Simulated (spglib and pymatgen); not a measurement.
## TlCl: a form to analyse

```
CELL_PARAMETERS angstrom
      0.00000     3.21955     3.21955
      3.21955     0.00000     3.21955
      3.21955     3.21955     0.00000
ATOMIC_POSITIONS crystal
  Tl 0.00000 0.00000 0.00000
  Cl 0.50000 0.50000 0.50000
```

Q: Convert this structure to an XYZ file.

A: 
```xyz
2
Lattice="0.0000 3.2195 3.2195 3.2195 0.0000 3.2195 3.2195 3.2195 0.0000" Properties=species:S:1:pos:R:3 pbc="T T T"
Tl     0.0000     0.0000     0.0000
Cl     3.2195     3.2195     3.2195
```

The structure is the DFT-relaxed one (GGA, GGA+U or r2SCAN) of Materials Project entry mp-569639. By spglib and pymatgen, symprec 0.01 Å.
